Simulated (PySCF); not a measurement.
Gas-phase reaction: Zn + 2 HCl ⇌ ZnCl2 + H2

Computed with PySCF and rigid-rotor harmonic-oscillator thermochemistry at 1 bar. † marks an energy on the PBE0/def2-TZVP geometry and frequencies. MP2 freezes the core. All species are closed-shell singlets. Zn: all electrons, no relativistic terms. MP2 isn't extrapolated to the basis-set limit.

HF/def2-TZVP† gives ΔH°(298 K) = -218 kJ.

Problem. What do r2SCAN/def2-TZVP†, MP2/def2-TZVPP†, PBE0/def2-SVP† give?

Solution. r2SCAN/def2-TZVP†: -238 kJ; MP2/def2-TZVPP†: -222 kJ; PBE0/def2-SVP†: -224 kJ. For scale, ΔH°(298 K) is -218 kJ at this level, -219 kJ at ωB97M-V/def2-TZVP†, and runs from -281 to -173 kJ over the 19 levels computed.
